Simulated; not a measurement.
# Lattice dynamics of Sc2NF2 monolayer, part 3 of 3

Wanted: phonon frequencies of Sc2NF2 monolayer and what follows from them.

DFT PBE, scalar-relativistic, plane waves, PAW.

So far. Step 3 (Tight relaxation): The largest force component left is 0.095 meV/Å, within the tolerances set. Step 4 (Zone-centre response): Before it was imposed, the acoustic sum rule was missed by 5.3e-5 eV/Å². Small misses are needed for a sound result but don't prove that mesh and cutoff are converged. The lowest optical mode is real, 168 cm⁻¹.

**5. The dispersion (continued)**

Frequencies (cm⁻¹) solved at each irreducible wavevector; negative means imaginary. Frequencies by wavevector, by row:

```tsv
q in reciprocal lattice units	star	mode 1	mode 2	mode 3	mode 4	mode 13	mode 14	mode 15
0 0 0	1	0	0	0	167.9	504.3	504.3	547.4
0 0.1667 0	6	56.8	95.5	147.6	179.6	498.2	498.6	525.8
0 0.3333 0	6	150.5	168.4	202.7	203.9	474.7	486.7	507.8
0 -0.5 0	3	205.7	216.5	217	218.3	486.8	493.3	523.2
0.1667 0.1667 0	6	124.7	157.4	197.7	206	481.4	489.1	507.6
0.1667 0.3333 0	12	197.3	209.9	223.9	233.7	481.1	490.9	512.1
0.3333 0.3333 0	2	230	230	249.2	250.7	485.5	504.3	504.3
```

Interpolated from a 6×6×1 q mesh. The phonon branches at the labelled points (cm⁻¹):

```tsv
point	branch 1	branch 2	branch 3	branch 4	branch 12	branch 13	branch 14	branch 15
Γ	0	0	0	168	488	504	504	547
halfway	104	136	189	191	398	478	492	515
M	206	216	217	218	396	487	493	523
halfway	219	220	223	232	380	484	486	523
K	230	230	249	251	358	486	504	504
halfway	125	157	198	206	391	481	489	508
Γ	0	0	0	168	488	504	504	547
```

The phonon density of states has structure finer than the step of the table below, so its rows give means over 20 cm⁻¹, whole bins alone (the curve runs from 2.5 to 548 cm⁻¹). Peaks (cm⁻¹: height): 222.5: 0.0665, 257.5: 0.0931, 272.5: 0.165, 392.5: 0.0624, 487.5: 0.132, 507.5: 0.0602.

Tetrahedra on a 24×24×1 mesh, mean over bins of 5 cm-1. Interpolated from a 6×6×1 q mesh. Phonon density of states against wavenumber; means over each step:

```tsv
wavenumber (cm⁻¹)	phonon density of states (1/cm⁻¹/cell)
20	0.00225
40	0.00320
60	0.00413
80	0.00516
100	0.00633
120	0.00783
140	0.00991
160	0.0143
180	0.0298
200	0.0479
220	0.0604
240	0.0562
260	0.0767
280	0.130
300	0.0411
320	0.00375
340	9.3e-5
360	0.0269
380	0.0363
400	0.0280
420	0.00516
440	0.00158
460	0.00175
480	0.0617
500	0.0565
520	0.0284
```

The partial phonon density of states has structure finer than the step of the table below, so its rows give means over 25 cm⁻¹, whole bins alone (the curve runs from -10 to 574 cm⁻¹). Peaks (cm⁻¹: height): F 254.4: 0.0540, 272.8: 0.0827, 393.9: 0.0225; N 485.7: 0.0942; Sc 217.7: 0.0359, 254.4: 0.0267, 276.4: 0.0593, 393.9: 0.0236.

Phonopy on the run's constants, 21x21x1 mesh, Gaussian sigma 4.2 cm-1. Interpolated from a 6×6×1 q mesh. Partial phonon density of states against wavenumber; means over each step; values in 1/cm⁻¹/cell:

```tsv
wavenumber (cm⁻¹)	F	N	Sc
25	6.7e-4	2.3e-4	0.00148
50	0.00108	3.6e-4	0.00240
75	0.00141	4.5e-4	0.00312
100	0.00169	5.0e-4	0.00374
125	0.00239	6.2e-4	0.00532
150	0.00340	7.0e-4	0.00747
175	0.00906	6.9e-4	0.0155
200	0.0179	6.0e-4	0.0291
225	0.0281	5.4e-4	0.0297
250	0.0441	6.4e-4	0.0213
275	0.0672	0.00116	0.0482
300	0.0201	2.9e-4	0.0255
325	3.4e-4	1.2e-7	0.00225
350	0.00555	8.3e-5	0.00465
375	0.0188	0.00118	0.0163
400	0.0135	0.00140	0.0122
425	0.00216	6.0e-4	0.00117
450	5.7e-4	2.1e-4	6.6e-4
475	6.9e-4	0.0357	0.00271
500	6.4e-4	0.0552	0.00473
525	3.1e-4	0.0178	0.00174
550	6.9e-5	0.00111	3.3e-4
```

Harmonic thermodynamic functions per atom, from the density of states. Interpolated from a 6×6×1 q mesh. Thermodynamic functions, by row:

```tsv
T (K)	F_vib (meV/atom)	S (J/mol-atom/K)	C_V (J/mol-atom/K)
0	57.21	0	0
100	56.1	3.529	7.68
200	48.07	12.06	16.77
300	31.48	19.69	20.59
400	7.75	25.88	22.3
500	-21.79	30.96	23.19
600	-56.15	35.24	23.7
700	-94.63	38.92	24.02
800	-136.7	42.14	24.23
900	-181.8	45	24.37
1000	-229.8	47.58	24.48
```

Symmetry leaves 7 wavevectors to solve. The lowest mode among them, the acoustic zeros apart, lies at q = (0, 0.167, 0) and is real, 56.8 cm⁻¹.

**6. Isotope substitution**

An isotope changes the mass and not the force constants, so no new electronic calculation is needed; the shifts show which modes move this element.

The same force constants with the mass of N changed from 14.007 to 15.000 u (phonopy, no LO-TO term). Both lists are sorted by frequency; levels can cross, so a row need not hold one and the same mode. Modes under 3 cm⁻¹ are left out. Isotope shifts, by row, the first 40 of 57 rows:

```tsv
q	rank	natural mass (cm⁻¹)	changed mass (cm⁻¹)
0 0 0	4	167.9	167.9
0 0 0	5	167.9	167.9
0 0 0	6	262.8	262.8
0 0 0	7	274.4	274.1
0 0 0	8	274.4	274.1
0 0 0	9	278.1	278.1
0 0 0	10	278.1	278.1
0 0 0	11	424	420.8
0 0 0	12	487.6	487.6
0 0 0	13	504.3	489.5
0 0 0	14	504.3	489.5
0 0 0	15	547.4	534.9
0 0.1667 0	1	56.82	56.63
0 0.1667 0	2	95.49	95.21
0 0.1667 0	3	147.7	147.3
0 0.1667 0	4	179.6	179.6
0 0.1667 0	5	204.1	204.1
0 0.1667 0	6	240.8	240.7
0 0.1667 0	7	272.1	271.9
0 0.1667 0	8	276.1	276.1
0 0.1667 0	9	283.1	283.1
0 0.1667 0	10	291.9	291.9
0 0.1667 0	11	403.2	401.7
0 0.1667 0	12	415.2	412.8
0 0.1667 0	13	498.2	483.3
0 0.1667 0	14	498.6	486
0 0.1667 0	15	525.8	511.6
0 0.3333 0	1	150.5	150.1
0 0.3333 0	2	168.4	168.2
0 0.3333 0	3	202.7	202.7
0 0.3333 0	4	203.9	203.8
0 0.3333 0	5	246.8	246.7
0 0.3333 0	6	250.7	250.7
0 0.3333 0	7	267.9	267.9
0 0.3333 0	8	272	271.7
0 0.3333 0	9	281.6	281.1
0 0.3333 0	10	290.4	290.3
0 0.3333 0	11	376.1	375.4
0 0.3333 0	12	395.9	395.8
0 0.3333 0	13	474.7	460.1
```

A mode of this element alone would shift by -3.37 %. The highest zone-centre frequency without the field goes from 547.4 to 534.9 cm⁻¹ (-2.3 %). The product of the frequency ratios over all optical modes at Γ is 0.912; the product rule, (m/m′)^(3k/2) (M′/M)^(3/2) with k = 1 such atoms and M the mass of the cell, gives 0.912.

**7. Summary of results**

- space group after relaxation (within 0.01 Å): P-3m1
- area per atom: 1.77 Å²
- electronic character: no gap on this mesh
- highest optical mode at the zone centre (no LO-TO term): 547 cm⁻¹
- lowest optical zone-centre mode: 168 cm⁻¹
- lowest mode on the q mesh (acoustic modes at Γ apart): 56.8 cm⁻¹
- highest frequency on the path or at a solved wavevector: 547 cm⁻¹
- zero-point energy per atom: 57.2 meV
- heat capacity at 300 K: 20.6 J/(mol atoms K)
- vibrational entropy at 300 K: 19.7 J/(mol atoms K)
- imaginary modes on the 6×6×1 q mesh: none

What this shows: The structure is a minimum as far as tested: no mode is imaginary at the 7 irreducible wavevectors of the 6×6×1 mesh, and the softest away from the acoustic zeros lies at 57 cm⁻¹. The optical modes at Γ span 168 to 547 cm⁻¹. The highest mode in this list at Γ, 547.4 cm⁻¹, is mostly motion of N (70 % of the kinetic energy). On the path and the mesh, the widest gap between branches runs from 329 to 356 cm⁻¹. With no gap, or one that is small against the smearing, the frequencies hang on the k mesh and the smearing, most of all near Kohn anomalies. The phonon runs are without spin polarisation, although the cell has an odd electron count. In a sheet or slab the interpolated bending branch near Γ is rough, since the rotational sum rule isn't imposed. The starting cell was built on a prototype and not taken from a measurement. These are harmonic frequencies at zero temperature: anharmonic shifts, linewidths and thermal expansion are left out.

Wall times in the study that this comes from, which may hold more runs than are used here (PBE, Sc2NF2, 5 atoms, cutoff 420 eV), all on 8 threads of Arm Neoverse V2, shared host:

| run | k-mesh | q-mesh | runs | wall time |
| --- | --- | --- | --- | --- |
| SCF | 6×6×1 | – | 1 | 0.68 s |
| cell relaxation | 12×12×1 | – | 2 | 6.3 to 16 s each |
| DFPT phonons | 12×12×1 | – | 1 | 48 s |
| DFPT phonons | 12×12×1 | 6×6×1 | 1 | 11 min |

[Logs are printed without paths, hosts, clocks, repeated set-up lines and the standing remarks that a program may print on its own settings, such as how far it seeks lower states.]

[Hosts, paths, dates, database ids (printed as entryN), source tags and the programs' standing remarks are cut or masked in the printed files.]
